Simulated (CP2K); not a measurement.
**CP2K run on Lu2AlSi2 (P1, 5 atoms in the cell): self-consistent single point**

Method: LDA (Pade form), GPW, DZVP-MOLOPT-SR-GTH basis, GTH-PADE potentials (GTH_POTENTIALS) (CP2K).

Input:

```
&GLOBAL
  PROJECT run
  RUN_TYPE ENERGY_FORCE
  PRINT_LEVEL MEDIUM
&END GLOBAL
&FORCE_EVAL
  METHOD Quickstep
  STRESS_TENSOR ANALYTICAL
  &DFT
    BASIS_SET_FILE_NAME BASIS_MOLOPT
    BASIS_SET_FILE_NAME BASIS_MOLOPT_UCL
    POTENTIAL_FILE_NAME GTH_POTENTIALS
    &QS
      METHOD GPW
      EPS_DEFAULT 1E-10
    &END QS
    &MGRID
      CUTOFF 500
      REL_CUTOFF 40
      NGRIDS 5
    &END MGRID
    &SCF
      SCF_GUESS ATOMIC
      EPS_SCF 1E-7
      MAX_SCF 100
      ADDED_MOS 11
      &DIAGONALIZATION
        ALGORITHM STANDARD
      &END DIAGONALIZATION
      &MIXING
        METHOD BROYDEN_MIXING
        ALPHA 0.3
        NBUFFER 8
      &END MIXING
      &SMEAR ON
        METHOD GAUSSIAN
        SIGMA [eV] 0.05
      &END SMEAR
    &END SCF
    &KPOINTS
      SCHEME MONKHORST-PACK 4 5 5
      GAMMA_CENTERED T
    &END KPOINTS
    &XC
      &XC_FUNCTIONAL PADE
      &END XC_FUNCTIONAL
    &END XC
    &PRINT
      &MO
        EIGENVALUES T
        OCCUPATION_NUMBERS T
        NDIGITS 8
        FILENAME mo
        &EACH
          QS_SCF 0
        &END EACH
        ADD_LAST NUMERIC
      &END MO
      &MULLIKEN ON
      &END MULLIKEN
    &END PRINT
  &END DFT
  &SUBSYS
    &CELL
      ABC 5.44215800 5.44215831 5.44215846
      ALPHA_BETA_GAMMA 136.60555600 118.31524478 78.40667293
      PERIODIC XYZ
    &END CELL
    &COORD
      Lu       2.69221896    -0.68039861     1.60501062
      Lu       1.14745665     2.58073190     1.68120501
      Al       0.00879223    -0.07546364    -0.02514137
      Si       0.09069333    -0.10919946     2.57161701
      Si       3.96982590     1.93200363     0.69499599
    &END COORD
    &KIND Lu
      BASIS_SET DZVP-MOLOPT-SR-GTH-q25
      POTENTIAL GTH-PADE-q25
    &END KIND
    &KIND Al
      BASIS_SET DZVP-MOLOPT-SR-GTH-q3
      POTENTIAL GTH-PADE-q3
    &END KIND
    &KIND Si
      BASIS_SET DZVP-MOLOPT-SR-GTH-q4
      POTENTIAL GTH-PADE-q4
    &END KIND
  &END SUBSYS
  &PRINT
    &FORCES ON
    &END FORCES
    &STRESS_TENSOR ON
    &END STRESS_TENSOR
  &END PRINT
&END FORCE_EVAL
```

Log, with long lists cut:

```
 GLOBAL| Method name                                                        CP2K
 GLOBAL| Project name                                                        run
 GLOBAL| Run type                                                   ENERGY_FORCE

 CELL| Volume [angstrom^3]:                                            94.693382
 CELL| Vector a [angstrom]:       5.442     0.000     0.000   |a| =     5.442158
 CELL| Vector b [angstrom]:       1.094     5.331     0.000   |b| =     5.442158
 CELL| Vector c [angstrom]:      -2.581    -3.507     3.264   |c| =     5.442158
 CELL| Angle (b,c), alpha [degree]:                                   136.605556
 CELL| Angle (a,c), beta  [degree]:                                   118.315245
 CELL| Angle (a,b), gamma [degree]:                                    78.406673
 CELL| Numerically orthorhombic:                                              NO
 CELL| Periodicity                                                           XYZ

 DFT| Spin restricted Kohn-Sham (RKS) calculation                            RKS
 DFT| Multiplicity                                                             2
 DFT| Number of spin states                                                    1
 DFT| Charge                                                                   0
 DFT| XC density smoothing                                                  NONE
 DFT| XC derivatives                                                          PW

 QS| Method:                                                                 GPW
 QS| Density plane wave grid type                        NON-SPHERICAL FULLSPACE
 QS| Number of grid levels:                                                    5
 QS| Density cutoff [a.u.]:                                                250.0
 QS| Multi grid cutoff [a.u.]: 1) grid level                               250.0
   [... lines left out ...]
 BRILLOUIN| Wavefunction type                                            COMPLEX
 BRILLOUIN| List of Kpoints [2 Pi/Bohr]                                       51
 BRILLOUIN| Number           Weight            X              Y              Z
 BRILLOUIN|     1           0.02000       -0.25000       -0.40000       -0.40000
 BRILLOUIN|     2           0.02000       -0.25000       -0.40000       -0.20000
 BRILLOUIN|     3           0.02000       -0.25000       -0.40000        0.00000
   [... 48 lines left out ...]
 *******************************************************************************

 Extrapolation method: initial_guess

 Re-scaling the density matrix to get the right number of electrons
                  # Electrons              Trace(P)               Scaling factor
                           61                61.000                        1.000

 Number of electrons:                                                         61
 Number of occupied orbitals:                                                 31
 Number of molecular orbitals:                                                42

 Number of orbital functions:                                                123
 Number of independent orbital functions:                                    123
 SCF WAVEFUNCTION OPTIMIZATION

  Step     Update method      Time    Convergence         Total energy    Change
     1 NoMix/Diag. 0.30E+00      -     2.41777770      -536.0906763131 -5.36E+02
     2 Broy./Diag. 0.30E+00      -     0.04340814      -536.8831577052 -7.92E-01
     3 Broy./Diag. 0.30E+00      -     0.01692121      -535.6314407076  1.25E+00
     4 Broy./Diag. 0.30E+00      -     0.01667252      -535.1584350262  4.73E-01
     5 Broy./Diag. 0.30E+00      -     0.00361730      -535.1141098967  4.43E-02
     6 Broy./Diag. 0.30E+00      -     0.00101276      -535.1441108168 -3.00E-02
     7 Broy./Diag. 0.30E+00      -     0.00019148      -535.1323056910  1.18E-02
   [... 2 lines left out ...]
    10 Broy./Diag. 0.30E+00      -     0.00000758      -535.1321367130  1.75E-04
    11 Broy./Diag. 0.30E+00      -     0.00000117      -535.1321482037 -1.15E-05
    12 Broy./Diag. 0.30E+00      -     0.00000092      -535.1321572629 -9.06E-06
    13 Broy./Diag. 0.30E+00      -     0.00000015      -535.1321562098  1.05E-06
    14 Broy./Diag. 0.30E+00      -     0.00000004      -535.1321561732  3.66E-08
  *** SCF run converged in    14 steps ***

  Electronic density on regular grids:        -60.9999991609        0.0000008391
  Core density on regular grids:               60.9999999955       -0.0000000045
  Total charge density on r-space grids:        0.0000008347
  Total charge density g-space grids:           0.0000008347

  Overlap energy of the core charge distribution:               0.00000000000138
  Self energy of the core charge distribution:               -735.65182378501447
  Core Hamiltonian energy:                                    203.60049707268274
  Hartree energy:                                              45.86859178910812
  Exchange-correlation energy:                                -48.94929733917220
  Smearing free energy correction:                             -0.00012391076197
  Fermi energy:                                                 0.30815149142649

  Total energy:                                              -535.13215617315768
  Total energy (extrapolated to sigma->0):                   -535.13209421777674

                     Mulliken Population Analysis

 #  Atom  Element  Kind  Atomic population                           Net charge
       1     Lu       1         25.158340                             -0.158340
       2     Lu       1         25.141163                             -0.141163
       3     Al       2          2.022311                              0.977689
       4     Si       3          4.346555                             -0.346555
       5     Si       3          4.331631                             -0.331631
 # Total charge                             61.000000                 -0.000000

 ENERGY| Total FORCE_EVAL ( QS ) energy [hartree]           -535.132156117828799

 FORCES| Atomic forces [hartree/bohr]
 FORCES|   Atom     x               y               z               |f|
 FORCES|      1  1.88012779E-02  1.38256803E-02  1.40978168E-03   2.33800122E-02
 FORCES|      2  1.32897649E-03 -1.99513566E-02 -6.91806546E-03   2.11585075E-02
 FORCES|      3 -4.79611157E-03  6.78223093E-03  3.67014870E-03   9.08137291E-03
 FORCES|      4 -3.78931206E-03  3.24876628E-03 -7.89953049E-04   5.05345367E-03
 FORCES|      5 -1.15468108E-02 -3.90479067E-03  2.62629669E-03   1.24689079E-02
 FORCES| Sum    -1.98001583E-06  5.30239680E-07 -1.79143323E-06
 FORCES| Total atomic force                                       2.72228761E-06

 STRESS| Analytical stress tensor [bar]
 STRESS|                        x                   y                   z
 STRESS|      x       -5.67632745565E+04  -9.92463912670E+03   2.01906259737E+03
 STRESS|      y       -9.92463912670E+03  -4.27495846140E+04   1.11783855595E+03
 STRESS|      z        2.01906259737E+03   1.11783855595E+03  -4.44282604027E+04
 STRESS| 1/3 Trace                                            -4.79803731911E+04
```

The run converged in 14 iterations.

The starting cell comes from a database of computed structures (which also holds hypothetical and non-ambient phases and stackings), without a prior relaxation at this level. Its atoms were displaced at random from the sites of space group no. 71. Values carry the incompleteness of an atom-centred basis. With a pressure of about -5 GPa the cell is away from its equilibrium volume at this level. Forces in this geometry exceed 1 eV/Å.

Cost on one core of a shared machine: roughly 2 min.
